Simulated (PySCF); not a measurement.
Gas-phase reaction: 2 SiCl4 + Si2H6 → 2 SiH2Cl2 + 2 SiHCl2

Computed with PySCF and rigid-rotor harmonic-oscillator thermochemistry at 1 bar. † marks an energy on the PBE0/def2-TZVP geometry and frequencies; other levels use their own. Open shells (unrestricted): SiHCl2 (multiplicity 2); the rest are closed-shell singlets. B3LYP is the form with VWN-RPA correlation. SiHCl2: computed as isolated molecules; such fragments, hydroxides, amides, oligomers or adducts are transient or little studied in the gas. The harmonic model lacks anharmonicity and excited electronic states, which grow with temperature; levels with a mode under 35 cm⁻¹ are left out. Internal rotation in Si2H6 is treated as a harmonic vibration of one conformer, which makes the entropy rough.

ΔH° and ΔS° at 298 K: B3LYP/def2-TZVP† 270 kJ, 229 J/K; BLYP/def2-TZVP† 253 kJ, 229 J/K; HF/def2-TZVP† 205 kJ, 229 J/K; PBE0/def2-TZVP 296 kJ, 229 J/K.

With the heat capacities included, give log10 K (1 bar) at 800, 1400, 1600, 2000, 2500 K from B3LYP/def2-TZVP†, BLYP/def2-TZVP†, HF/def2-TZVP†, PBE0/def2-TZVP.


| T (K) | B3LYP/def2-TZVP† | BLYP/def2-TZVP† | HF/def2-TZVP† | PBE0/def2-TZVP |
|---|---|---|---|---|
| 800 | -6.0 | -4.9 | -1.8 | -7.7 |
| 1400 | 1.1 | 1.8 | 3.6 | 0.2 |
| 1600 | 2.3 | 2.9 | 4.4 | 1.5 |
| 2000 | 3.9 | 4.3 | 5.6 | 3.2 |
| 2500 | 5.1 | 5.5 | 6.5 | 4.6 |
